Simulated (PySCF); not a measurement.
Gas-phase reaction: 3 MoO2(OH)2 + O3 = 3 MoO3 + 3 H2O2

Energies from PySCF, thermal terms from the rigid-rotor harmonic-oscillator model, ideal gas at 1 bar. S°(298 K) at PBE0/def2-TZVP differs from the NASA 1993 table for MoO3 (+7 J/mol/K), H2O2 (-8 J/mol/K); whether the harmonic model or the table's entry is off was not settled. † marks an energy on the PBE0/def2-TZVP geometry and frequencies; other levels use their own. MP2 and CCSD(T) freeze the core. All species are closed-shell singlets. Mo: scalar-relativistic def2 core potential, no spin-orbit coupling. No R ln 2 is added for the mirror-image form of MoO2(OH)2, H2O2. MP2 isn't extrapolated to the basis-set limit; its ΔH°(298 K) is 988.3 kJ in def2-SVP and 982.1 kJ in def2-TZVPP. CCSD(T) isn't extrapolated to the basis-set limit; its ΔH°(298 K) is 1015.3 kJ in def2-SVP and 1017.7 kJ in def2-TZVPP. The harmonic model lacks anharmonicity and excited electronic states, which grow with temperature; levels with a mode under 35 cm⁻¹ are left out. Strong static correlation: O3, MoO3. Internal rotation in H2O2 is treated as a harmonic vibration of one conformer, which makes the entropy rough. Warning, large T1 diagnostic: MoO2(OH)2, MoO3, O3 (CCSD(T)/def2-SVP†, CCSD(T)/def2-TZVPP†).

```
level                ΔE electronic, kJ  ΔH°(298 K), kJ  ΔS°(298 K), J/K  ΔG°(2000 K), kJ
-------------------  -----------------  --------------  ---------------  ---------------
BLYP/def2-TZVP†                    982             988              303              476
CCSD(T)/def2-SVP†                 1010            1015              303              503
CCSD(T)/def2-TZVPP†               1012            1018              303              506
HF/def2-TZVP†                     1035            1040              303              528
MP2/def2-SVP†                      983             988              303              476
PBE/def2-TZVP†                    1013            1018              303              506
PBE0/def2-TZVP                    1030            1035              303              523
LDA/def2-TZVP†                    1142            1147              303              635
ωB97X-V/def2-TZVP†                1053            1058              303              546
```
ΔH° is lowest at BLYP/def2-TZVP† and highest at LDA/def2-TZVP†. No reference value is set beside these.
